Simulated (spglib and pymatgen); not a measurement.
**LiPb3 in I4/mmm**

Space group I4/mmm (No. 139); a = b = 4.7803 Å, c = 9.7812 Å, α = β = γ = 90.00°

```csv
atom,site,symmetry,x,y,z
Li,2a,4/mmm,0.0000,0.0000,0.0000
Pb,4d,-4m2,0.0000,0.5000,0.2500
Pb,2b,4/mmm,0.0000,0.0000,0.5000
```

List all atoms of the conventional cell.

8 atoms, in fractional coordinates:

| atom | x | y | z |
|---|---|---|---|
| Li | 0.0000 | 0.0000 | 0.0000 |
| Li | 0.5000 | 0.5000 | 0.5000 |
| Pb | 0.0000 | 0.5000 | 0.2500 |
| Pb | 0.0000 | 0.5000 | 0.7500 |
| Pb | 0.5000 | 0.0000 | 0.2500 |
| Pb | 0.5000 | 0.0000 | 0.7500 |
| Pb | 0.0000 | 0.0000 | 0.5000 |
| Pb | 0.5000 | 0.5000 | 0.0000 |

Structure: Materials Project mp-1185275, relaxed with DFT. Worked out with spglib and pymatgen to 0.01 Å.
